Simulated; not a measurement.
Bond stretch in SH (cation, charge +1), lowest singlet found (which spin is the ground state isn't settled by this scan).

Levels of theory: RHF/cc-pVTZ; RMP2 = MP2 on RHF/cc-pVTZ, frozen core; CASSCF(6,5)/cc-pVTZ; MRCISD+Q = FIC MRCISD+Q on CASSCF(6,5)/cc-pVTZ, frozen core; NEVPT2 = unnamed code with SC NEVPT2 on CASSCF(6,5)/cc-pVTZ, frozen core; NEVPT4(SD) = unnamed code with FIC NEVPT4(SD) on CASSCF(6,5)/cc-pVTZ, frozen core; RKS-PBE = restricted PBE/cc-pVTZ; RKS-B3LYP = restricted B3LYP/cc-pVTZ; FCI = full CI/cc-pVTZ, frozen core run with an electronic-structure code.

All curves are set to zero at 1.37 Å and compared with full CI in the same basis at 1.37, 1.42, 1.47, 1.55, 1.63, 1.73, 1.82, 1.98, 2.19, 2.40, 2.68, 2.97, 3.38, 3.91 Å.

Order the methods by the spread of their error (largest minus smallest) over these points.

MRCISD+Q has the smallest spread and RHF the largest. In order (kcal/mol): MRCISD+Q 0.66, NEVPT4(SD) 0.79, NEVPT2 2.84, RKS-PBE 6.48, CASSCF(6,5) 10.45, RKS-B3LYP 12.49, RMP2 23.90, RHF 43.42.

Errors against full CI at some of the points (kcal/mol):

```tsv
method	1.73 Å	1.98 Å	2.68 Å	3.38 Å	3.91 Å
MRCISD+Q	0.0	0.1	0.2	-0.2	-0.4
NEVPT4(SD)	-0.2	-0.2	-0.1	-0.6	-0.8
NEVPT2	-0.9	-1.2	-1.8	-2.6	-2.8
RKS-PBE	-2.9	-4.0	-3.3	0.2	2.2
CASSCF(6,5)	-2.0	-3.2	-7.0	-9.8	-10.4
RKS-B3LYP	-1.0	-0.9	2.2	8.0	11.5
RMP2	2.0	3.9	11.0	19.5	23.9
RHF	4.5	8.8	22.4	35.9	43.4
```

The scan ran from 0.98 to 4.60 Å; beyond the distances shown full CI changes its symmetry label. The restricted form behind RHF, RMP2, RKS-PBE, RKS-B3LYP keeps the bonding electrons paired and can't separate into open-shell fragments. The T1 diagnostic of CCSD on the restricted reference of RMP2 exceeds 0.045 at 2.68 to 3.91 Å. Also computed but left out beside FCI, since their determinant holds another spin at the minimum (<S²> over 0.7 above the pure value): UHF, UMP2, UCCSD, UCCSD(T), UKS-PBE, UKS-B3LYP, UKS-B3LYP/6-31G*, UHF/3-21G, UHF/LANL2DZ, UKS-LDA (SVWN5)/6-31G*.
